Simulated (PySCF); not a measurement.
Gas-phase reaction: CSe2 + 3 C3H8 = 2 Se(CH3)2 + 6 CH2

Computed with PySCF and rigid-rotor harmonic-oscillator thermochemistry at 1 bar. † marks an energy on the PBE0/def2-TZVP geometry and frequencies. Open shells (unrestricted): CH2 (multiplicity 3); the rest are closed-shell singlets. Se: all electrons, no relativistic terms.

PBE/def2-TZVP† gives ΔH°(298 K) = 2455 kJ.

### Question
What do HF/def2-TZVP†, PBE0/def2-SVP†, M06-2X/def2-TZVP† give?

### Answer
HF/def2-TZVP†: 1547 kJ; PBE0/def2-SVP†: 2432 kJ; M06-2X/def2-TZVP†: 2361 kJ. For scale, ΔH°(298 K) is 2455 kJ at this level, 2416 kJ at ωB97M-V/def2-TZVP†, and runs from 1547 to 3374 kJ over the 20 levels computed.
